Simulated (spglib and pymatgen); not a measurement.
Simulated powder pattern, Fe Kα, λ = 1.93735 Å (kinematic, ideal powder, no thermal factors, no anomalous dispersion; the 14 strongest lines at most, above 1 %, up to 2θ = 90°):

| 2θ (°) | I/Imax (%) |
|---|---|
| 34.34 | 100 |
| 49.35 | 74 |
| 61.51 | 26 |
| 72.38 | 12 |
| 82.62 | 36 |

To which candidate does the pattern belong?
(A) La4Sb3, I-43d (No. 220), a = b = c = 9.7205 Å, α = β = γ = 90.00°
(B) Mg3Sb2, P-3m1 (No. 164), a = b = 4.5725 Å, c = 7.2447 Å, α = β = 90.00°, γ = 120.00°
(C) LaSb, Fm-3m (No. 225), a = b = c = 6.5624 Å, α = β = γ = 90.00°

C, LaSb, Fm-3m (No. 225), a = b = c = 6.5624 Å, α = β = γ = 90.00°

Other candidates: Mg3Sb2, DFT-relaxed, Materials Project mp-2646; La4Sb3, DFT-relaxed, Materials Project mp-1223.

Structure: Materials Project mp-1065, relaxed with DFT. (spglib and pymatgen; tolerance 0.01 Å.)
